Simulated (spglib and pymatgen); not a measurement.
```cif
data_H6LaNi5
_chemical_formula_sum 'La1 Ni5 H6'
_space_group_name_H-M_alt 'P3m1'
_space_group_IT_number 156
_space_group_name_Hall 'P 3 -2"'
_cell_length_a 5.30136
_cell_length_b 5.30136
_cell_length_c 4.20129
_cell_angle_alpha 90.000
_cell_angle_beta 90.000
_cell_angle_gamma 120.000
loop_
_atom_site_label
_atom_site_type_symbol
_atom_site_symmetry_multiplicity
_atom_site_Wyckoff_symbol
_atom_site_fract_x
_atom_site_fract_y
_atom_site_fract_z
_atom_site_occupancy
La1 La 1 a 0.00000 0.00000 0.89615 1
Ni1 Ni 3 d 0.51010 0.02021 0.49949 1
Ni2 Ni 1 b 0.33333 0.66667 0.04944 1
Ni3 Ni 1 c 0.66667 0.33333 0.01626 1
H1 H 3 d 0.00812 0.50406 0.88694 1
H2 H 3 d 0.17702 0.35404 0.36153 1
```

Problem. Do the factor-group analysis of the Γ-point phonons.

Solution. Point group 3m, 12 atoms in the primitive cell, 36 modes. Γ = 9A1 + 3A2 + 12E. Acoustic: A1 + E. IR active: 8A1 + 11E. Raman active: 8A1 + 11E. Silent: 3A2. (Labels as in phonopy's character tables, standard setting.)

Problem. Which tensor components does the point group allow?

Solution. 
- Point group = 3m
- Centre of inversion = no
- Chiral (Sohncke) group = no
- Spontaneous polarisation = allowed, components z
- Dielectric tensor = 2 independent; non-zero ε11, ε22, ε33
- Piezoelectric tensor = 4 independent; non-zero d15, d16, d21, d22, d24, d31, d32, d33
- Elastic tensor = 6 independent; non-zero C11, C12, C13, C14, C22, C23, C24, C33, C44, C55, C56, C66

(Cartesian frame: a along x, b in the xy plane; Voigt indices.)

Coordinates from mp-1222987 of the Materials Project (computed, not measured). Worked out with spglib and pymatgen to 0.01 Å.
